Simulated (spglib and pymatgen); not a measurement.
## YbSnPd: a form to analyse

This cell was written in a non-standard basis with a shifted origin.

```xyz
9
Lattice="-3.8959 6.7478 0.0000 3.8959 6.7478 3.7675 11.6876 -6.7478 0.0000" Properties=species:S:1:pos:R:3 pbc="T T T"
Pd     9.4820     1.2014     2.6299
Pd     9.4819    -3.2971     0.7462
Pd    13.3778    -1.0479     2.6299
Sn     0.6408     8.3810     2.6299
Sn     4.5367     5.2682     2.6299
Sn     7.6848     3.4507     2.6299
Yb     7.1487     0.7441     0.7462
Yb    -0.6430     6.1573     0.7462
Yb     2.4607     3.4507     0.7462
```

**Question.** What is the symmetry of this crystal? Give space group, standard cell and sites.

**Answer.** Hexagonal, point group -6m2, Pearson symbol hP9; the primitive cell holds 9 atoms. Sites, in one of the equivalent choices of origin:

Space group P-62m (No. 189); a = b = 7.7917 Å, c = 3.7675 Å, α = β = 90.00°, γ = 120.00°

| atom | site | symmetry | x | y | z |
|---|---|---|---|---|---|
| Yb | 3f | m2m | 0.0000 | 0.5989 | 0.0000 |
| Sn | 3g | m2m | 0.7307 | 0.7307 | 0.5000 |
| Pd | 2d | -6.. | 0.3333 | 0.6667 | 0.5000 |
| Pd | 1a | -62m | 0.0000 | 0.0000 | 0.0000 |

Coordinates from mp-4106 of the Materials Project (computed, not measured). (spglib and pymatgen; tolerance 0.01 Å.)
